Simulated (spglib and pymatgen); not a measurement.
## Li3NdAs2 in P-3m1

Space group P-3m1 (No. 164); a = 4.2936 Å, b = 4.2936 Å, c = 6.9402 Å, α = 90.00°, β = 90.00°, γ = 120.00°

```csv
atom,site,symmetry,x,y,z
Li,1b,-3m.,0.0000,0.0000,0.5000
Li,2d,3m.,0.6667,0.3333,0.3555
Nd,1a,-3m.,0.0000,0.0000,0.0000
As,2d,3m.,0.3333,0.6667,0.2582
```

How many optical modes are there at Γ, of which symmetry, and which show in IR and Raman spectra?

Point group -3m, 6 atoms in the primitive cell, 18 modes. Γ = 2A1g + 2Eg + 4A2u + 4Eu. Acoustic: A2u + Eu. IR active: 3A2u + 3Eu. Raman active: 2A1g + 2Eg. Silent: none. (Labels as in phonopy's character tables, standard setting.)

The structure is the DFT-relaxed one (GGA, GGA+U or r2SCAN) of Materials Project entry mp-8406. Analysis: spglib and pymatgen, 0.01 Å.
